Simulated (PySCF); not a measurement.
Gas-phase reaction: 2 SbCl5 + 3 Br2 = 2 SbBr3 + 5 Cl2

Energies from PySCF (xtb for GFN2), thermal terms from the rigid-rotor harmonic-oscillator model, ideal gas at 1 bar. † marks an energy on the PBE0/def2-TZVP geometry and frequencies; other levels use their own. CCSD(T) freezes the core. All species are closed-shell singlets. Sb: scalar-relativistic def2 core potential, no spin-orbit coupling. Br: all electrons, no relativistic terms. CCSD(T) isn't extrapolated to the basis-set limit. The harmonic model lacks anharmonicity and excited electronic states, which grow with temperature; levels with a mode under 35 cm⁻¹ are left out. Soft modes under 120 cm⁻¹ make the harmonic entropy rough for SbCl5, SbBr3.

ΔH° and ΔS° at 298 K: CCSD(T)/def2-SVP† 340 kJ, 318 J/K; GFN2-xTB 250 kJ, 278 J/K; HF/def2-TZVP† 283 kJ, 318 J/K.

Q: With the heat capacities included, give log10 K (1 bar) at 500, 600, 800, 1200, 2000 K from CCSD(T)/def2-SVP†, GFN2-xTB, HF/def2-TZVP†.

A: 
```csv
T (K),CCSD(T)/def2-SVP†,GFN2-xTB,HF/def2-TZVP†
500,-19.0,-11.7,-13.1
600,-13.2,-7.5,-8.3
800,-6.0,-2.3,-2.3
1200,1.0,2.8,3.5
2000,6.4,6.6,7.9
```
